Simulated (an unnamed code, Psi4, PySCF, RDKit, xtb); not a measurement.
Pair of molecules: CHN (SMILES C#N) (first 3 atoms) with AsH3 (SMILES [AsH3]); geometry from B3LYP-D3(BJ)/def2-TZVP, rigid monomers moved along the line of their centres of mass till N2···As4 is 3.91 Å.
(charge 0, multiplicity 1):
| atom | x (Å) | y (Å) | z (Å) |
|---|---|---|---|
| C | 0.6796 | 0.2139 | -0.3960 |
| N | 1.2349 | 0.0147 | 0.5863 |
| H | 0.1602 | 0.3996 | -1.3091 |
| As | -0.2444 | -0.1080 | 4.1995 |
| H | 0.9785 | 0.7944 | 4.2876 |
| H | 0.6112 | -1.3599 | 4.0646 |
| H | -0.3240 | -0.2517 | 5.7192 |

```
level                                                     interaction energy (kcal/mol)  minus MP2/CBS(aug-cc-pVDZ, aug-cc-pVTZ) + ΔCCSD(T)/aug-cc-pVDZ  cost
--------------------------------------------------------  -----------------------------  --------------------------------------------------------------  ----
UFF                                                                               -0.39                                                            0.61     -
GFN-FF                                                                            -1.29                                                           -0.30     -
HF/aug-cc-pVTZ                                                                    -0.39                                                            0.60     -
PBE-D3(BJ)/def2-TZVPPD                                                            -1.11                                                           -0.11    ×1
B3LYP-D3(BJ)/def2-TZVPPD                                                          -1.01                                                           -0.01    ×2
PBE0/def2-TZVPPD                                                                  -0.60                                                            0.40    ×2
PBE0-D3(BJ)/def2-TZVPPD                                                           -1.09                                                           -0.09    ×2
PBE0-D4/def2-TZVPPD                                                               -1.07                                                           -0.08    ×2
M06-2X/6-31G* (no counterpoise)                                                   -1.28                                                           -0.29     -
wB97X-V/def2-TZVPPD                                                               -1.01                                                           -0.01    ×4
wB97M-V/def2-TZVPPD                                                               -0.94                                                            0.05    ×4
CCSD(T)/aug-cc-pVDZ                                                               -0.93                                                            0.07    ×4
MP2/CBS(aug-cc-pVDZ, aug-cc-pVTZ) + ΔCCSD(T)/aug-cc-pVDZ                          -1.00                                                            0.00    ×9
SAPT0/aug-cc-pVDZ                                                                 -1.17                                                           -0.18     -
```

 The comparison column counts from a level with limits of its own.

The rows run from -1.29 (GFN-FF) to -0.39 kcal/mol (UFF). The dispersion term adds -0.49 in PBE0-D3(BJ), -0.48 in PBE0-D4. The 3 functionals in def2-TZVPPD without D3 or D4 span 0.41, from wB97X-V to PBE0.

Interaction energies are E(AB) − E(A) − E(B) at the monomers' geometry in the complex; basis-set methods are counterpoise corrected. Rows marked so take none. RDKit's UFF carries no charges.

Frozen-core correlation. Filled d and f shells under p-block atoms count as core. CBS: X⁻³ extrapolation of the correlation energy, Hartree–Fock from the larger set. Rows in 6-31G* carry no dispersion term and start afresh at each structure (6-31G* with six Cartesian d functions); the Pople sets are all-electron and without relativity.

Codes used: the unnamed code with Gaussian orbitals; Psi4 for SAPT; PySCF for 6-31G* rows, the dispersion terms; RDKit for the force fields; xtb for the GFN methods. Values without a source in brackets are computed.

Costs are rough ratios of core time to PBE/def2-TZVPPD (about 8 s over the structures, on one shared machine); a dash marks a level with no comparable run of its own.
